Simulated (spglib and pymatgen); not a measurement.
```
NbSiPt
1.0
    6.47916     0.00000     0.00000
    0.00000     3.82745     0.00000
    0.00000     0.00000     7.38989
Nb Si Pt
4 4 4
Direct
  0.47323   0.75000   0.33627
  0.52677   0.25000   0.66373
  0.02677   0.25000   0.83627
  0.97323   0.75000   0.16373
  0.27038   0.25000   0.12608
  0.72962   0.75000   0.87392
  0.22962   0.75000   0.62608
  0.77038   0.25000   0.37392
  0.65092   0.25000   0.06555
  0.34908   0.75000   0.93445
  0.84908   0.75000   0.56555
  0.15092   0.25000   0.43445
```

Q: Give the reciprocal lattice vectors (with 2π) and the volume of the Brillouin zone.

A: rows in 1/Å:
```
0.9698  0.0000  0.0000
0.0000  1.6416  0.0000
0.0000  0.0000  0.8502
```

Zone volume 1.354 Å⁻³.

Q: Reduce the Γ-centred 5×9×5 Monkhorst–Pack mesh by symmetry and time reversal: how many points are left?

A: 45 of 225.

Coordinates from mp-10469 of the Materials Project (computed, not measured). (spglib and pymatgen; tolerance 0.01 Å.)
